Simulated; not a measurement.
Worked example: self-consistent single point of the (100) slab of SnO2 (cut from a parent of space group no. 136; 12 atoms in the cell).

Method of the run: PBE (plane waves, PAW).

```
SnO2
1.0
    3.20750     0.00000     0.00000
    0.00000     4.76482     0.00000
    0.00000     0.00000    20.99630
Sn O
4 8
Direct
  0.50441   0.49783   0.32998
  0.00078   0.00139   0.44228
  0.50642   0.49845   0.55711
  0.00171   0.99865   0.66839
  0.50019   0.80517   0.48606
  0.50511   0.19297   0.39794
  0.99454   0.69570   0.37499
  0.99524   0.30391   0.28709
  0.49132   0.80711   0.71473
  0.50048   0.19635   0.62710
  0.00397   0.69690   0.60097
  0.99583   0.30557   0.51336
```

Reference input (self-consistent single point, DFT, PBE, plane waves, default PAW files): basis.ecutwfc = 30.9 Ry; kpoints.mp_grid.grid = 7 5 1; hamiltonian.xc = pbe; hamiltonian.pseudopotentials = {kind: paw} (the program's default PAW files); scf.occupations.method = cold; scf.occupations.width = 0.02 Ry; efield.axis = 3; efield.dipole_correction = true. This run's input differs from it in these lines:

Input for the program:
```diff
@@ -19,3 +19,3 @@
 basis:
-  ecutwfc: 30.9 Ry
+  ecutwfc: 18.4 Ry
 kpoints:
```

Output, abridged:

```
SCF iter   1: F=—  HF=-28617.199902 eV  |F-HF|=—  |Δ(HF+E_count)|=         —  Δρ=3.74e-2  dr2=1.56e0  ethr=1.77e-3  p=-0.024 e·Å  D=-1.33e-2 V/Å  ΔV_dip=0.28 eV  dr2_dipole=4.88e-3  V_vac-E_F(+/−)=6.48/6.20 eV  ⟨swp⟩=8.2  Hψ=5388  notcnv=0
all-band conjugate gradients solve this SCF's bands
efield: sawtooth ramp at fractional position 0.9509 (placed from the atoms, in the widest stretch of the axis that holds none …
   [... lines left out ...]
SCF 1 converged in 17 iterations: F = -28616.849348 eV  dr2 = 3.03e-8
Stability not checked (fill_not_monotonic)
Free energy (F): -28616.849348 eV
F+E_penalty+E_count: -28616.849348 eV  (lagrangian_ev)
Internal energy: -28616.849348 eV  (E = F + TS)
E sigma→0 (E₀):  -28616.849348 eV
Fermi energy:    0.946045 eV
Smearing:        width narrowed from 0.2721 eV (input) to 0.1250 eV after iteration 11, whose occupations did not sum to the number of electrons (Fermi level …
Dipole field:    D = -0.031157 V/Å  (p = -0.055252 e·Å, saw-weighted, corrected)
   [... lines left out ...]
Levels:          The Fermi level and band energies are counted from a zero that moves with the ramp; work functions are not
   [... lines left out ...]
  atom   6  O     -0.26711021    -0.07742717     0.30621561
  atom   7  O      0.38090033     0.32145690    -0.42546335
  atom   8  O      0.40174530     0.91143145    -0.33400773
  atom   9  O      0.31311737     1.09933177    -0.27120962
  atom  10  O      0.10717014     1.14533069    -0.60906143
  atom  11  O      0.02942559    -0.50694927    -0.65999371
  atom  12  O      0.45116066    -0.35868590    -0.31029089
```

The run converged in 17 iterations. Against the reference run the free energy rises by 1.36 eV/atom, the largest force goes from 2.857 to 2.894 eV/Å and the gap on the mesh goes from 1.048 to 0.965 eV.

The starting cell comes from a database of computed structures (which also holds hypothetical and non-ambient phases and stackings), without a prior relaxation at this level. The slab is cut from that crystal, and its faces are unrelaxed. Its atoms were displaced at random. Spin polarisation is off, though cut faces can carry moments; a gap of a slab can lie between surface states. Forces in this geometry exceed 1 eV/Å. The cutoff lies below the one recommended for these files.

Cost on one core of a shared machine: roughly 40 s.
